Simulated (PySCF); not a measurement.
Gas-phase reaction: 2 GeH₃ + 4 GeCl₄ + Cl₂ = 6 GeHCl₃

Computed with PySCF (xtb for GFN2) and rigid-rotor harmonic-oscillator thermochemistry at 1 bar. † marks an energy on the PBE0/def2-TZVP geometry and frequencies; other levels use their own. MP2 and CCSD(T) freeze the core. 6-31G* has spherical d functions here. Open shells (unrestricted): GeH₃ (multiplicity 2); the rest are closed-shell singlets. GFN2 has no spin-polarisation term. B3LYP is the form with VWN-RPA correlation. Ge: all electrons, no relativistic terms. GeH₃: computed as isolated molecules; such fragments, hydroxides, amides, oligomers or adducts are transient or little studied in the gas. MP2 isn't extrapolated to the basis-set limit. CCSD(T) isn't extrapolated to the basis-set limit.

```
level               ΔH°(298 K), kJ
------------------  --------------
B3LYP/6-31G*                  -601
CCSD(T)/def2-SVP†             -588
GFN2-xTB                (withheld)
MP2/def2-SVP†                 -607
MP2/def2-TZVPP†               -623
PBE/def2-SVP                  -592
PBE/def2-TZVP†          (withheld)
PBE0/def2-QZVP†               -597
LDA/def2-TZVP†          (withheld)
ωB97M-V/def2-TZVP†      (withheld)
ωB97X-V/def2-TZVP†            -622
```

### Question
What belongs in the gaps?

### Answer

- GFN2-xTB, ΔH°(298 K), kJ: -661
- PBE/def2-TZVP†, ΔH°(298 K), kJ: -582
- LDA/def2-TZVP†, ΔH°(298 K), kJ: -619
- ωB97M-V/def2-TZVP†, ΔH°(298 K), kJ: -602
